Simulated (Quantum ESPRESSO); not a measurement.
# SiO2: field gradients at the nuclei

```
CELL_PARAMETERS angstrom
      4.45493    -2.43793     0.00000
      4.45493     2.43793     0.00000
     -3.35898     0.00000     8.04757
ATOMIC_POSITIONS crystal
  Si 0.04966 0.32572 0.81317
  Si 0.95034 0.67428 0.18683
  Si 0.67428 0.95034 0.68683
  Si 0.32572 0.04966 0.31317
  O  0.42070 0.17090 0.80877
  O  0.57930 0.82910 0.19123
  O  0.82910 0.57930 0.69123
  O  0.17090 0.42070 0.30877
  O  0.04505 0.95495 0.25000
  O  0.95495 0.04505 0.75000
  O  0.00000 0.50000 0.00000
  O  0.50000 0.00000 0.50000
```
The geometry is a computed Materials Project entry, not a measured one. It is SiO2 in C2/c; whether this form has been observed was not checked. Stability against distortions was not tested. Forces on the atoms reach 0.17 eV/Å at this level.

Computed: field gradients by the PAW reconstruction of the field gradient on a scalar-relativistic PBE ground state (a modified build of Quantum ESPRESSO, JTH datasets), 22.5 Ha, k-mesh 5×5×3 through Γ.

```tsv
site	site symmetry	Vzz (10²¹ V/m²)	η_Q	∣C_Q∣ (MHz)
Si (atoms 1, 2, 3, 4)	1	0.52	0.46	–
O1 (atoms 5, 6, 7, 8)	1	8.87	0.23	5.49 (¹⁷O)
O2 (atoms 9, 10)	2	9.09	0.16	5.63 (¹⁷O)
O3 (atoms 11, 12)	-1	9.87	0.03	6.11 (¹⁷O)
```

Quadrupole moments taken as inputs (sizes, barn, from the tables of PySCF and pymatgen): ¹⁷O 0.0256.

Convention: |Vzz| is the largest principal value, η_Q = (Vxx − Vyy)/Vzz, |C_Q| = |eQVzz/h|. Cores are frozen. Against all-electron runs on small test molecules, this scheme's |Vzz| missed by −6 % on Si, −2 to +6 % on O.
